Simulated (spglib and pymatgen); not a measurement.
K2Si4O9 in P-1

Space group P-1 (No. 2); a = 4.9389 Å, b = 8.3464 Å, c = 12.1241 Å, α = 71.14°, β = 89.68°, γ = 89.08°

| atom | site | symmetry | x | y | z |
|---|---|---|---|---|---|
| K | 2i | 1 | 0.2574 | 0.4131 | 0.6524 |
| K | 2i | 1 | 0.2366 | 0.9358 | 0.1388 |
| Si | 2i | 1 | 0.7161 | 0.1837 | 0.5540 |
| Si | 2i | 1 | 0.2051 | 0.4423 | 0.1460 |
| Si | 2i | 1 | 0.2107 | 0.1996 | 0.3993 |
| Si | 2i | 1 | 0.7064 | 0.6709 | 0.0631 |
| O | 2i | 1 | 0.2858 | 0.3490 | 0.2810 |
| O | 2i | 1 | 0.0981 | 0.7704 | 0.5656 |
| O | 2i | 1 | 0.3940 | 0.6046 | 0.0927 |
| O | 2i | 1 | 0.4038 | 0.2116 | 0.5033 |
| O | 2i | 1 | 0.2405 | 0.3081 | 0.0754 |
| O | 2i | 1 | 0.1065 | 0.4925 | 0.8593 |
| O | 2i | 1 | 0.2433 | 0.0200 | 0.3764 |
| O | 2i | 1 | 0.2319 | 0.7045 | 0.3669 |
| O | 2i | 1 | 0.2490 | 0.1626 | 0.9073 |

Q: List all atoms of the conventional cell.

A: 30 atoms, in fractional coordinates:

```csv
atom,x,y,z
K,0.2574,0.4131,0.6524
K,0.7426,0.5869,0.3476
K,0.2366,0.9358,0.1388
K,0.7634,0.0642,0.8612
Si,0.2839,0.8163,0.4460
Si,0.7161,0.1837,0.5540
Si,0.2051,0.4423,0.1460
Si,0.7949,0.5577,0.8540
Si,0.2107,0.1996,0.3993
Si,0.7893,0.8004,0.6007
Si,0.2936,0.3291,0.9369
Si,0.7064,0.6709,0.0631
O,0.2858,0.3490,0.2810
O,0.7142,0.6510,0.7190
O,0.0981,0.7704,0.5656
O,0.9019,0.2296,0.4344
O,0.3940,0.6046,0.0927
O,0.6060,0.3954,0.9073
O,0.4038,0.2116,0.5033
O,0.5962,0.7884,0.4967
O,0.2405,0.3081,0.0754
O,0.7595,0.6919,0.9246
O,0.1065,0.4925,0.8593
O,0.8935,0.5075,0.1407
O,0.2433,0.0200,0.3764
O,0.7567,0.9800,0.6236
O,0.2319,0.7045,0.3669
O,0.7681,0.2955,0.6331
O,0.2490,0.1626,0.9073
O,0.7510,0.8374,0.0927
```

Coordinates from mp-558603 of the Materials Project (computed, not measured). Worked out with spglib and pymatgen to 0.01 Å.
